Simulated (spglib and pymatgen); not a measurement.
An unreduced description of a crystal follows.

```
Zr6Ga16Rh7
1.0
    0.00000     6.21714     6.21714
    0.00000     0.00000    12.43429
    6.21714     6.21714     0.00000
Ga Rh Zr
16 7 6
Cartesian
  1.55777   3.01506  12.08277
  5.02954   9.67275  12.52332
  5.47009   6.92739   3.56081
  5.47009   6.92739  12.08277
  5.47009   9.23220   9.77795
  5.02954   6.48684   9.33740
  1.99831   6.48684   9.33740
  1.99831   6.48684   6.30617
  5.02954   9.67275  15.55455
  5.02954   6.48684   6.30617
  1.55777   6.92739  12.08277
  1.55777   3.01506   3.56081
  1.99831   3.45561   6.30617
  1.99831   3.45561   9.33740
  5.47009   9.23220   5.86562
  1.55777   6.92739  15.99509
  3.51393   4.97123   7.82179
  3.51393   8.07980  10.93036
  0.40536   4.97123  10.93036
  0.40536   1.86266   1.60464
  0.40536   1.86266   7.82179
  3.51393   8.07980   4.71321
  0.40536   4.97123   4.71321
  3.51393   8.76057   7.82179
  5.94172  11.18837   7.82179
  1.08613   4.97123  14.03893
  3.51393   7.39902  14.03893
  3.51393   4.97123  11.61114
  3.51393   4.97123   4.03244
```

Question: Determine the space group and list the independent atoms.

Answer: Cubic, point group m-3m, Pearson symbol cF116; the primitive cell holds 29 atoms. Sites, in one of the equivalent choices of origin:

Space group Fm-3m (No. 225); a = 12.434 Å, b = 12.434 Å, c = 12.434 Å, α = 90.00°, β = 90.00°, γ = 90.00°

```tsv
atom	site	symmetry	x	y	z
Zr	24e	4m.m	0.0000	0.0000	0.3047
Ga	32f	.3m	0.1219	0.1219	0.1219
Ga	32f	.3m	0.3427	0.3427	0.3427
Rh	4a	m-3m	0.0000	0.0000	0.0000
Rh	24d	m.mm	0.0000	0.2500	0.2500
```

Coordinates from mp-1193205 of the Materials Project (computed, not measured). Analysis: spglib and pymatgen, 0.01 Å.
